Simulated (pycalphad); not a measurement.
# Phase fractions of Al-5.18Mn-0.5Fe (at.%)

Computed with pycalphad from the COST 507 light-alloy database (1999), at 1 atm. The data set is of 1999 and partly superseded. Phase fractions are per mole of atoms. Diffusion is slow at the low end, where real alloys seldom reach equilibrium.

| T (°C) | liquid | AL4MN | AL6MN | fcc |
|---|---|---|---|---|
| 827 | 1.000 | - | - | - |
| 777 | 0.903 | 0.097 | - | - |
| 727 | 0.812 | 0.139 | 0.049 | - |
| 677 | 0.663 | - | 0.337 | - |
| 627 | - | - | 0.377 | 0.623 |
| 577 | - | - | 0.386 | 0.614 |
| 527 | - | - | 0.391 | 0.609 |
| 477 | - | - | 0.394 | 0.606 |
| 427 | - | - | 0.396 | 0.604 |
| 377 | - | - | 0.397 | 0.603 |
| 327 | - | - | 0.397 | 0.603 |
| 277 | - | - | 0.398 | 0.602 |
| 227 | - | - | 0.398 | 0.602 |

Database names, with the compositions (at.%) that they take in these runs: AL4MN: Al 80 Mn 19 Fe 1; AL6MN: Al 86 Mn 12 Fe 1.
